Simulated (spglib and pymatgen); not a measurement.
An unreduced description of a crystal follows.

```cif
data_Ga2Tb2
_chemical_formula_sum 'Ga2 Tb2'
_space_group_name_H-M_alt 'P 1'
_space_group_IT_number 1
_cell_length_a 5.85941
_cell_length_b 7.12714
_cell_length_c 4.34689
_cell_angle_alpha 107.755
_cell_angle_beta 111.773
_cell_angle_gamma 126.576
loop_
_space_group_symop_operation_xyz
  'x, y, z'
loop_
_atom_site_label
_atom_site_type_symbol
_atom_site_fract_x
_atom_site_fract_y
_atom_site_fract_z
_atom_site_occupancy
Ga1 Ga 0.40372 0.58282 0.54856 1
Ga2 Ga 0.20168 0.08282 0.19754 1
Tb1 Tb 0.83076 0.58282 0.26208 1
Tb2 Tb 0.77464 0.08282 0.48402 1
```

Reduce this cell to its standard setting and name the space group.

Orthorhombic, point group mmm, Pearson symbol oS8; the primitive cell holds 4 atoms. Sites, in one of the equivalent choices of origin:

Space group Cmcm (No. 63); a = 4.3469 Å, b = 10.8828 Å, c = 4.0575 Å, α = 90.00°, β = 90.00°, γ = 90.00°

```tsv
atom	site	symmetry	x	y	z
Tb	4c	m2m	0.0000	0.1390	0.7500
Ga	4c	m2m	0.0000	0.5745	0.2500
```

Coordinates from mp-11417 of the Materials Project (computed, not measured). Worked out with spglib and pymatgen to 0.01 Å.
